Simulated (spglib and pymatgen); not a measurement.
The cell below is in an arbitrary setting: basis, origin, orientation and order of atoms are not standard.

```cif
data_Fe2O12Tb4V2
_chemical_formula_sum 'Fe2 O12 Tb4 V2'
_space_group_name_H-M_alt 'P 1'
_space_group_IT_number 1
_cell_length_a 9.40388
_cell_length_b 5.36071
_cell_length_c 14.37830
_cell_angle_alpha 138.172
_cell_angle_beta 150.029
_cell_angle_gamma 55.301
loop_
_space_group_symop_operation_xyz
  'x, y, z'
loop_
_atom_site_label
_atom_site_type_symbol
_atom_site_fract_x
_atom_site_fract_y
_atom_site_fract_z
_atom_site_occupancy
Fe1 Fe 0.21737 0.00627 0.47753 1
Fe2 Fe 0.21737 0.50627 0.97753 1
O1 O 0.57800 0.56296 0.28016 1
O2 O 0.46200 0.55484 0.78016 1
O3 O 0.97274 0.45770 0.17490 1
O4 O 0.00889 0.68159 0.01784 1
O5 O 0.96381 0.17615 0.28108 1
O6 O 0.07803 0.94349 0.78108 1
O7 O 0.50647 0.91157 0.51784 1
O8 O 0.92827 0.10097 0.43722 1
O9 O 0.42585 0.33095 0.93722 1
O10 O 0.85674 0.44958 0.67490 1
O11 O 0.35671 0.06905 0.17398 1
O12 O 0.47093 0.83639 0.67398 1
Tb1 Tb 0.39812 0.20613 0.40795 1
Tb2 Tb 0.53728 0.84529 0.04711 1
Tb3 Tb 0.89746 0.16725 0.90795 1
Tb4 Tb 0.03662 0.80641 0.54711 1
V1 V 0.71737 0.00627 0.97753 1
V2 V 0.71737 0.50627 0.47753 1
```

**Question.** Reduce this cell to its standard setting and name the space group.

**Answer.** Monoclinic, point group 2/m, Pearson symbol mP20; the primitive cell holds 20 atoms. Sites, in one of the equivalent choices of origin:

Space group P2₁/c (No. 14); a = 5.3607 Å, b = 5.6719 Å, c = 9.4039 Å, α = 90.00°, β = 124.70°, γ = 90.00°

```
atom  site  symmetry       x       y       z
----  ----  --------  ------  ------  ------
Tb      4e         1  0.2306  0.0696  0.2503
V       2c        -1  0.0000  0.0000  0.5000
Fe      2b        -1  0.5000  0.5000  0.5000
O       4e         1  0.3650  0.4597  0.2512
O       4e         1  0.1337  0.3035  0.4429
O       4e         1  0.7459  0.3026  0.0580
```

Structure: Materials Project mp-1217726, relaxed with DFT. By spglib and pymatgen, symprec 0.01 Å.
